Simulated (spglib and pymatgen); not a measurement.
**Al₂GaN₃ structure problem**

Data:

```
CELL_PARAMETERS angstrom
      5.73942    -1.56608     0.00000
      5.73942     1.56608     0.00000
     -1.89610     0.00000     7.16784
ATOMIC_POSITIONS crystal
  Al 0.05590 0.05590 0.61070
  Al 0.11110 0.11110 0.22340
  Al 0.77710 0.77710 0.55560
  Al 0.44590 0.44590 0.88670
  Ga 0.72270 0.72270 0.94220
  Ga 0.39040 0.39040 0.27830
  N  0.85260 0.85260 0.81480
  N  0.51870 0.51870 0.14710
  N  0.18180 0.18180 0.48510
  N  0.23520 0.23520 0.09880
  N  0.90500 0.90500 0.43630
  N  0.56840 0.56840 0.75620
```

Determine the space group and list the independent atoms.

Monoclinic, point group m, Pearson symbol mS24; the primitive cell holds 12 atoms. Sites, in one of the equivalent choices of origin:

Space group Cm (No. 8); a = 11.4788 Å, b = 3.1322 Å, c = 7.4144 Å, α = γ = 90.00°, β = 104.82°

| atom | site | symmetry | x | y | z |
|---|---|---|---|---|---|
| Al | 2a | m | 0.4441 | 0.5000 | 0.3893 |
| Al | 2a | m | 0.3889 | 0.5000 | 0.7766 |
| Al | 2a | m | 0.2229 | 0.0000 | 0.4444 |
| Al | 2a | m | 0.0541 | 0.5000 | 0.1133 |
| Ga | 2a | m | 0.2773 | 0.0000 | 0.0578 |
| Ga | 2a | m | 0.1096 | 0.5000 | 0.7217 |
| N | 2a | m | 0.1474 | 0.0000 | 0.1852 |
| N | 2a | m | 0.4813 | 0.0000 | 0.8529 |
| N | 2a | m | 0.3182 | 0.5000 | 0.5149 |
| N | 2a | m | 0.2648 | 0.5000 | 0.9012 |
| N | 2a | m | 0.0950 | 0.0000 | 0.5637 |
| N | 2a | m | 0.4316 | 0.0000 | 0.2438 |

Coordinates from mp-1228953 of the Materials Project (computed, not measured). (spglib and pymatgen; tolerance 0.01 Å.)
